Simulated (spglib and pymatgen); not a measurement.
Space group P4₂/n, origin choice 1 (No. 86); a = b = 7.615 Å, c = 3.973 Å, α = β = γ = 90.00°

```csv
atom,site,symmetry,x,y,z
Y,2a,-4..,0.0000,0.0000,0.0000
B,8g,1,0.3426,0.2223,0.1105
Ir,8g,1,0.6092,0.1604,0.1119
```

Question: List all atoms of the conventional cell.

Answer: 18 atoms, in fractional coordinates:

```csv
atom,x,y,z
Y,0.0000,0.0000,0.0000
Y,0.5000,0.5000,0.5000
B,0.1574,0.2777,0.3895
B,0.2223,0.6574,0.8895
B,0.2777,0.8426,0.6105
B,0.3426,0.2223,0.1105
B,0.6574,0.7777,0.1105
B,0.7223,0.1574,0.6105
B,0.7777,0.3426,0.8895
B,0.8426,0.7223,0.3895
Ir,0.1092,0.6604,0.3881
Ir,0.1604,0.3908,0.8881
Ir,0.3396,0.1092,0.6119
Ir,0.3908,0.8396,0.1119
Ir,0.6092,0.1604,0.1119
Ir,0.6604,0.8908,0.6119
Ir,0.8396,0.6092,0.8881
Ir,0.8908,0.3396,0.3881
```

The structure is the DFT-relaxed one (GGA, GGA+U or r2SCAN) of Materials Project entry mp-981396. Analysis: spglib and pymatgen, 0.01 Å.
